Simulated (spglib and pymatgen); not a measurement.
## NaCeS2O9: a form to analyse

A powder of NaCeS2O9 is trigonal.

Simulated powder pattern, Cu Kα, λ = 1.54184 Å (kinematic, ideal powder, no thermal factors, no anomalous dispersion; the 18 strongest lines at most, above 1 %, up to 2θ = 90°):

```json
[
 {"2θ (°)": "14.63", "I/Imax (%)": "54"},
 {"2θ (°)": "16.14", "I/Imax (%)": "100"},
 {"2θ (°)": "19.99", "I/Imax (%)": "12"},
 {"2θ (°)": "20.39", "I/Imax (%)": "16"},
 {"2θ (°)": "25.48", "I/Imax (%)": "49"},
 {"2θ (°)": "29.51", "I/Imax (%)": "51"},
 {"2θ (°)": "30.31", "I/Imax (%)": "9.5"},
 {"2θ (°)": "31.11", "I/Imax (%)": "73"},
 {"2θ (°)": "32.85", "I/Imax (%)": "11"},
 {"2θ (°)": "36.14", "I/Imax (%)": "10"},
 {"2θ (°)": "37.48", "I/Imax (%)": "11"},
 {"2θ (°)": "40.00", "I/Imax (%)": "14"},
 {"2θ (°)": "41.83", "I/Imax (%)": "25"},
 {"2θ (°)": "48.58", "I/Imax (%)": "42"},
 {"2θ (°)": "53.36", "I/Imax (%)": "17"},
 {"2θ (°)": "54.66", "I/Imax (%)": "16"},
 {"2θ (°)": "58.95", "I/Imax (%)": "11"},
 {"2θ (°)": "70.89", "I/Imax (%)": "11"}
]
```

Question: Assign Miller indices and find the cell.

Answer: Centring P, a = 6.990 Å, b = 6.990 Å, c = 13.067 Å, α = 90.00°, β = 90.00°, γ = 120.00°. Lines: 14.63° (1 0 -1 0), 16.14° (1 0 -1 1)+(0 1 -1 1), 19.99° (0 1 -1 2)+(1 0 -1 2), 20.39° (0003), 25.48° (1 1 -2 0), 29.51° (2 0 -2 0), 30.31° (0 2 -2 1)+(2 0 -2 1), 31.11° (1 0 -1 4)+(0 1 -1 4), 32.85° (1 1 -2 3), 36.14° (2 0 -2 3)+(0 2 -2 3), 37.48° (0 1 -1 5)+(1 0 -1 5), 40.00° (1 2 -3 1)+(2 1 -3 1), 41.83° (2 1 -3 2)+(1 2 -3 2), 48.58° (1 2 -3 4)+(2 1 -3 4), 53.36° (3 0 -3 4)+(0 3 -3 4), 54.66° (3 1 -4 0), 58.95° (1 3 -4 3)+(3 1 -4 3), 70.89° (2 1 -3 8)+(1 2 -3 8). The structure behind the pattern has space group P3₁21 (No. 152); the lines alone need not fix it.

Coordinates from mp-1203888 of the Materials Project (computed, not measured). By spglib and pymatgen, symprec 0.01 Å.
